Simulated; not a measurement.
Checking a run of the unnamed code on CoSn (P6/mmm, 6 atoms in the cell). The aim is a self-consistent single point with DFT, PBE, plane waves, default PAW files.

This input was run:

Input for the unnamed code:
```yaml
# CoSn
crystal:
  lattice:
    - [5.324731, 0.000000, 0.000000]
    - [-2.662365, 4.611352, 0.000000]
    - [0.000000, 0.000000, 4.250404]
  atoms:
    - { symbol: Co, position: [0.000000, 0.500000, 0.000000] }
    - { symbol: Co, position: [0.500000, 0.000000, 0.000000] }
    - { symbol: Co, position: [0.500000, 0.500000, 0.000000] }
    - { symbol: Sn, position: [0.666667, 0.333333, 0.500000] }
    - { symbol: Sn, position: [0.333333, 0.666667, 0.500000] }
    - { symbol: Sn, position: [0.000000, 0.000000, 0.000000] }
basis:
  ecutwfc: 105.0
kpoints:
  mp_grid: { grid: [6, 6, 6] }
hamiltonian:
  xc: pbe
  pseudopotentials: { kind: paw }
scf:
  occupations: { method: gaussian, width: 0.136 }
output:
  forces: true
  eigenvalues: true
  stress: true
```

Output (repeated stretches shortened):

```
   [... lines left out ...]
WARN basis.ecutwfc = 105 eV is below the records' recommended cutoff, and the density's cutoff is lower with it unless basis.ecutrho_ratio is high enough to …
WARN dft: RAYON_NUM_THREADS=1 ignored (pool sized by the plan → 1); use --threads N
Pseudopotentials: kind: paw
Pseudopotential: Co, paw, valence charge 17
Pseudopotential: Sn, paw, valence charge 14
Crystal: 6 atoms, lattice volume = 104.365 Å³
Basis set: ecut = 105 eV, 277 PW (Γ), exchange–correlation on 36×36×30 points (8 copies of the dense FFT grid, shifted against one another)
Bands: 56, of which v1, the nominal top of the filled ones, is band 47 counted from 1 (46 counted from 0)
Symmetry: 24 space group operations
Space group: P6/mmm (ITA 191), of the structure as read, at distance tolerance 4.7e-5 Å
k-points: 28 of 216
Initial density: superposition of atomic densities (neutral atoms: chi_scale 0, normalization atom), corrected by the library's trained network
Initial wavefunctions: pseudopotential atomic-orbital guess
Eigensolver: davidson
Functional: x = pbe(κ = 0.804, μ = 0.2195149727645171), c = pbe(β = 0.06672455060314922)
SCF iter   1: F=—  HF=-32355.312472 eV  |F-HF|=—  |Δ(HF+E_count)|=         —  Δρ=1.80e0  dr2=2.05e3  ethr=1.77e-3  ⟨swp⟩=7.4  Hψ=6771  notcnv=0
all-band conjugate gradients solve this SCF's bands
preconditioner: auto → LDOS
SCF iter   2: F=—  HF=-31704.710481 eV  |F-HF|=—  |Δ(HF+E_count)|=    6.51e2  Δρ=8.31e-1  dr2=4.44e2  ethr=1.77e-3  ⟨swp⟩=8.7  Hψ=11028  notcnv=0  defer=68
   [... lines left out ...]
SCF iter  12: F=—  HF=-31450.366298 eV  |F-HF|=—  |Δ(HF+E_count)|=   1.79e-5  Δρ=1.23e-4  dr2=4.64e-5  ethr=1.02e-7  ⟨swp⟩=1.4  Hψ=1522  notcnv=0  defer=60
SCF iter  13: F=—  HF=-31450.366292 eV  |F-HF|=—  |Δ(HF+E_count)|=   5.28e-6  Δρ=3.71e-5  dr2=4.27e-6  ethr=4.99e-8  ⟨swp⟩=1.2  Hψ=1522  notcnv=0  defer=60
SCF iter  14: F=-31450.366292 eV  HF=-31450.366292 eV  |F-HF|=7.25e-8  |Δ(HF+E_count)|=   4.95e-7  Δρ=5.23e-6  dr2=8.51e-8  ethr=1.08e-10  ⟨swp⟩=10.6  Hψ=6947  notcnv=0
SCF 1 converged in 14 iterations: F = -31450.366292 eV  dr2 = 8.51e-8
Free energy (F): -31450.366292 eV
Internal energy: -31450.319797 eV  (E = F + TS)
E sigma→0 (E₀):  -31450.343044 eV
Entropy (-TS):   -0.046495 eV (-7.749 meV/atom)
Fermi energy:    13.121665 eV
--- Forces (eV/Å), atoms counted from 1 ---
  atom   1  Co    -0.00000000     0.00000000     0.00000000
   [... zero for the other atoms too ...]
--- Stress (GPa, compression-positive) ---
     -118.504665      -0.000000       0.000000
       -0.000000    -118.504665       0.000000
        0.000000       0.000000    -378.096179
  P = ⅓ Tr σ = -205.0352 GPa (-2050.352 kbar)
  The stress holds the Pulay correction. Without it, at fixed plane waves, as pw.x and ABINIT print it: P = -6705.0389 GPa
```

Problem. Is anything amiss in this input, and did it matter?

Solution. The run is not sound. The fault is a basis or grid far too coarse for these potentials. Far below the cutoff that the potentials were made for, the basis cannot represent the orbitals near the nuclei, and energies, forces and above all the stress go wrong. To fix it, restore the cutoff that the potentials need and check convergence. The run converged in 14 iterations without an error; against the sound input the free energy goes up by 334 eV/atom and the pressure goes from -1.79 to -205.0 GPa. At a fixed set of plane waves, without the program's Pulay estimate, the pressure is -6705.04 GPa against -1.88 GPa.

An input that runs soundly differs in these lines (not the only fix; some lines may just follow from the change or write a value another way):
```diff
-  ecutwfc: 105.0
+  ecutwfc: 30.9 Ry
-  occupations: { method: gaussian, width: 0.136 }
+  occupations: { method: gaussian, width: 0.01 Ry }
```

With that input, the run converged in 8 iterations: free energy E − TS (on the zero of these files) -33451.5878 eV; Fermi level (on the code's own zero) 14.33 eV; pressure -1.79 GPa (DFT, PBE, plane waves, default PAW files).

On the sound input: the starting cell comes from a database of computed structures (which also holds hypothetical and non-ambient phases and stackings), without a prior relaxation at this level. Its lattice was rescaled by a random factor within 2.5 % of one. Spin polarisation is off. The unnamed code's pressure includes its estimate of the finite-basis (Pulay) stress.
